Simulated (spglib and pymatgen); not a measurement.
Space group I4/mmm (No. 139); a = 3.834 Å, b = 3.834 Å, c = 7.675 Å, α = 90.00°, β = 90.00°, γ = 90.00°

| atom | site | symmetry | x | y | z |
|---|---|---|---|---|---|
| Ru | 2a | 4/mmm | 0.0000 | 0.0000 | 0.0000 |
| Ir | 4d | -4m2 | 0.0000 | 0.5000 | 0.2500 |
| Ir | 2b | 4/mmm | 0.0000 | 0.0000 | 0.5000 |

### Question
Expand the sites to the full conventional cell.

### Answer
8 atoms, in fractional coordinates:

```json
[
 {"atom": "Ru", "x": "0.0000", "y": "0.0000", "z": "0.0000"},
 {"atom": "Ru", "x": "0.5000", "y": "0.5000", "z": "0.5000"},
 {"atom": "Ir", "x": "0.0000", "y": "0.5000", "z": "0.2500"},
 {"atom": "Ir", "x": "0.0000", "y": "0.5000", "z": "0.7500"},
 {"atom": "Ir", "x": "0.5000", "y": "0.0000", "z": "0.2500"},
 {"atom": "Ir", "x": "0.5000", "y": "0.0000", "z": "0.7500"},
 {"atom": "Ir", "x": "0.0000", "y": "0.0000", "z": "0.5000"},
 {"atom": "Ir", "x": "0.5000", "y": "0.5000", "z": "0.0000"}
]
```

The structure is the DFT-relaxed one (GGA, GGA+U or r2SCAN) of Materials Project entry mp-974358. By spglib and pymatgen, symprec 0.01 Å.
